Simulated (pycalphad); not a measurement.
Source of the numbers: pycalphad with the COST 507 light-alloy database (1999); pressure 1 atm. The database dates from 1999; later assessments differ in places, in temperatures and in the compounds included. Amounts are mole fractions of atoms.

**Question.** Give the equilibrium state of Al-0.4258Mn-0.3916Fe (wt.%) at 625 K.

**Answer.** 
```
T = 625.00 K, P = 101325 Pa, N = 1 mol of atoms
G = -21596 J/mol, H = 8133 J/mol, S = 47.57 J/(mol K)  (SER reference)
chemical potentials (J/mol): Al -21169, Mn -122842, Fe -133538
phase             fraction      x(Al)      x(Mn)      x(Fe)
FCC_A1              0.9721     1.0000   2.06e-05   7.81e-07
AL6MN               0.0279     0.8571     0.0747     0.0682
```

**Question.** Give the equilibrium state of Al-0.4258Mn-0.3916Fe (wt.%) at 900 K.

**Answer.** 
```
T = 900.00 K, P = 101325 Pa, N = 1 mol of atoms
G = -36258 J/mol, H = 16612 J/mol, S = 58.74 J/(mol K)  (SER reference)
chemical potentials (J/mol): Al -35873, Mn -126855, Fe -138128
phase             fraction      x(Al)      x(Mn)      x(Fe)
FCC_A1              0.9856     0.9985     0.0014   0.000143
AL6MN               0.0097     0.8571     0.0646     0.0783
AL13FE4             0.0047     0.7630     0.0249     0.2121
```

Database names, with the compositions (at.%) that they take in these runs: AL13FE4: Al 76 Fe 21 Mn 2; AL6MN: Al 86 Fe 7 Mn 6. FCC_A1 is fcc.
